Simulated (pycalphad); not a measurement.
All values are pycalphad results on the COST 507 light-alloy database (1999) (1 atm), not direct measurements. The database dates from 1999; later assessments differ in places, in temperatures and in the compounds included. Amounts are mole fractions of atoms.

### Question
Give the equilibrium state of Al-2.569Mg-6.809Cu (wt.%) at 607 °C.

### Answer
fcc, fraction 0.508, with 1.2 Mg, 1.3 Cu wt.%; liquid, fraction 0.492, with 3.9 Mg, 12.2 Cu wt.%.

### Question
Give the equilibrium state of Al-2.569Mg-6.809Cu (wt.%) at 227 °C.

### Answer
fcc, fraction 0.885, with 0.25 Mg, 0.17 Cu wt.%; SPHASE, fraction 0.108, with 17.1 Mg, 44.8 Cu wt.%; ALCU_THETA, fraction 0.007, with no Mg, 54.0 Cu wt.%.

Database names, with the compositions (at.%) that they take in these runs: ALCU_THETA: Al 67 Cu 32; SPHASE: Al 50 Mg 25 Cu 25. An entry "none" or "no" means that the model of the phase leaves that element out.
